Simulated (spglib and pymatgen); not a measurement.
Yb2PbS4 in Pnma

Space group Pnma (No. 62); a = 12.6256 Å, b = 4.0345 Å, c = 14.0329 Å, α = 90.00°, β = 90.00°, γ = 90.00°

```json
[
 {"atom": "Yb", "site": "4c", "symmetry": ".m.", "x": "0.0458", "y": "0.2500", "z": "0.3850"},
 {"atom": "Yb", "site": "4c", "symmetry": ".m.", "x": "0.1618", "y": "0.2500", "z": "0.8851"},
 {"atom": "Pb", "site": "4c", "symmetry": ".m.", "x": "0.2205", "y": "0.2500", "z": "0.6444"},
 {"atom": "S", "site": "4c", "symmetry": ".m.", "x": "0.3513", "y": "0.2500", "z": "0.0028"},
 {"atom": "S", "site": "4c", "symmetry": ".m.", "x": "0.2349", "y": "0.2500", "z": "0.2907"},
 {"atom": "S", "site": "4c", "symmetry": ".m.", "x": "0.0133", "y": "0.2500", "z": "0.0364"},
 {"atom": "S", "site": "4c", "symmetry": ".m.", "x": "0.0323", "y": "0.2500", "z": "0.7249"}
]
```

Task: Expand the sites to the full conventional cell.

Result: 28 atoms, in fractional coordinates:

| atom | x | y | z |
|---|---|---|---|
| Yb | 0.0458 | 0.2500 | 0.3850 |
| Yb | 0.4542 | 0.7500 | 0.8850 |
| Yb | 0.5458 | 0.2500 | 0.1150 |
| Yb | 0.9542 | 0.7500 | 0.6150 |
| Yb | 0.1618 | 0.2500 | 0.8851 |
| Yb | 0.3382 | 0.7500 | 0.3851 |
| Yb | 0.6618 | 0.2500 | 0.6149 |
| Yb | 0.8382 | 0.7500 | 0.1149 |
| Pb | 0.2205 | 0.2500 | 0.6444 |
| Pb | 0.2795 | 0.7500 | 0.1444 |
| Pb | 0.7205 | 0.2500 | 0.8556 |
| Pb | 0.7795 | 0.7500 | 0.3556 |
| S | 0.1487 | 0.7500 | 0.5028 |
| S | 0.3513 | 0.2500 | 0.0028 |
| S | 0.6487 | 0.7500 | 0.9972 |
| S | 0.8513 | 0.2500 | 0.4972 |
| S | 0.2349 | 0.2500 | 0.2907 |
| S | 0.2651 | 0.7500 | 0.7907 |
| S | 0.7349 | 0.2500 | 0.2093 |
| S | 0.7651 | 0.7500 | 0.7093 |
| S | 0.0133 | 0.2500 | 0.0364 |
| S | 0.4867 | 0.7500 | 0.5364 |
| S | 0.5133 | 0.2500 | 0.4636 |
| S | 0.9867 | 0.7500 | 0.9636 |
| S | 0.0323 | 0.2500 | 0.7249 |
| S | 0.4677 | 0.7500 | 0.2249 |
| S | 0.5323 | 0.2500 | 0.7751 |
| S | 0.9677 | 0.7500 | 0.2751 |

Coordinates from mp-1192965 of the Materials Project (computed, not measured). Worked out with spglib and pymatgen to 0.01 Å.
